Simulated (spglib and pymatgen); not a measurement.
# Hf(MnGe)6 in P6/mmm

Space group P6/mmm (No. 191); a = 5.0912 Å, b = 5.0912 Å, c = 8.1381 Å, α = 90.00°, β = 90.00°, γ = 120.00°

| atom | site | symmetry | x | y | z |
|---|---|---|---|---|---|
| Hf | 1a | 6/mmm | 0.0000 | 0.0000 | 0.0000 |
| Mn | 6i | 2mm | 0.5000 | 0.5000 | 0.2500 |
| Ge | 2e | 6mm | 0.0000 | 0.0000 | 0.3370 |
| Ge | 2c | -6m2 | 0.3333 | 0.6667 | 0.0000 |
| Ge | 2d | -6m2 | 0.3333 | 0.6667 | 0.5000 |

Task: Decompose the zone-centre vibrations into irreducible representations and say which are IR or Raman active.

Result: Point group 6/mmm, 13 atoms in the primitive cell, 39 modes. Γ = 2A1g + 3B1g + B2g + 3E1g + 3E2g + 5A2u + B1u + B2u + 6E1u + E2u. Acoustic: A2u + E1u. IR active: 4A2u + 5E1u. Raman active: 2A1g + 3E1g + 3E2g. Silent: 3B1g + B2g + B1u + B2u + E2u. (Labels as in phonopy's character tables, standard setting.)

Coordinates from mp-22018 of the Materials Project (computed, not measured). (spglib and pymatgen; tolerance 0.01 Å.)
